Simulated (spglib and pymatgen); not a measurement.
NiHg$_{4}$ in Im-3m

Space group Im-3m (No. 229); a = b = c = 6.094 Å, α = β = γ = 90.00°

```csv
atom,site,symmetry,x,y,z
Ni,2a,m-3m,0.0000,0.0000,0.0000
Hg,8c,.-3m,0.2500,0.2500,0.2500
```

Question: Do the factor-group analysis of the Γ-point phonons.

Answer: Point group m-3m, 5 atoms in the primitive cell, 15 modes. Γ = A2u + Eu + 3T1u + T2u. Acoustic: T1u. IR active: 2T1u. Raman active: none. Silent: A2u + Eu + T2u. (Labels as in phonopy's character tables, standard setting.)

Coordinates from mp-570835 of the Materials Project (computed, not measured). By spglib and pymatgen, symprec 0.01 Å.
